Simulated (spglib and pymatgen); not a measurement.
Here is the system:

```cif
data_O18P4V2Zn4
_chemical_formula_sum 'V2 Zn4 P4 O18'
_space_group_name_H-M_alt 'P 1'
_space_group_IT_number 1
_cell_length_a 7.88343
_cell_length_b 7.88343
_cell_length_c 7.88343
_cell_angle_alpha 109.987
_cell_angle_beta 109.987
_cell_angle_gamma 108.445
loop_
_space_group_symop_operation_xyz
  'x, y, z'
loop_
_atom_site_label
_atom_site_type_symbol
_atom_site_fract_x
_atom_site_fract_y
_atom_site_fract_z
_atom_site_occupancy
V1 V 0.39606 0.39606 0.00000 1
V2 V 0.89606 0.89606 0.00000 1
Zn1 Zn 0.85331 0.11527 0.50000 1
Zn2 Zn 0.11527 0.61527 0.26196 1
Zn3 Zn 0.61527 0.35331 0.50000 1
Zn4 Zn 0.35331 0.85331 0.73804 1
P1 P 0.07282 0.57282 0.88572 1
P2 P 0.57282 0.68710 0.50000 1
P3 P 0.68710 0.18710 0.11428 1
P4 P 0.18710 0.07282 0.50000 1
O1 O 0.07212 0.07212 0.00000 1
O2 O 0.57212 0.57212 0.00000 1
O3 O 0.66035 0.16035 0.29196 1
O4 O 0.16035 0.86839 0.50000 1
O5 O 0.86839 0.36839 0.70804 1
O6 O 0.36839 0.66035 0.50000 1
O7 O 0.70855 0.67408 0.69049 1
O8 O 0.67408 0.98359 0.96553 1
O9 O 0.98359 0.01806 0.30951 1
O10 O 0.01806 0.70855 0.03447 1
O11 O 0.20855 0.51806 0.03447 1
O12 O 0.17408 0.20855 0.69049 1
O13 O 0.48359 0.17408 0.96553 1
O14 O 0.51806 0.48359 0.30951 1
O15 O 0.68159 0.88135 0.50000 1
O16 O 0.88135 0.38135 0.19976 1
O17 O 0.38135 0.18159 0.50000 1
O18 O 0.18159 0.68159 0.80024 1
```

**Question.** Determine the space group and list the independent atoms.

**Answer.** Tetragonal, point group 4mm, Pearson symbol tI56; the primitive cell holds 28 atoms. Sites, in one of the equivalent choices of origin:

Space group I4cm (No. 108); a = 9.0450 Å, b = 9.0450 Å, c = 9.2180 Å, α = 90.00°, β = 90.00°, γ = 90.00°

```tsv
atom	site	symmetry	x	y	z
V	4a	4..	0.0000	0.0000	0.3961
Zn	8c	..m	0.1190	0.3810	0.2343
P	8c	..m	0.3071	0.1929	0.3800
O	4a	4..	0.0000	0.0000	0.0721
O	8c	..m	0.3960	0.1040	0.2644
O	16d	1	0.1375	0.1720	0.3461
O	8c	..m	0.1501	0.3499	0.0315
```

The structure is the DFT-relaxed one (GGA, GGA+U or r2SCAN) of Materials Project entry mp-556898. By spglib and pymatgen, symprec 0.01 Å.
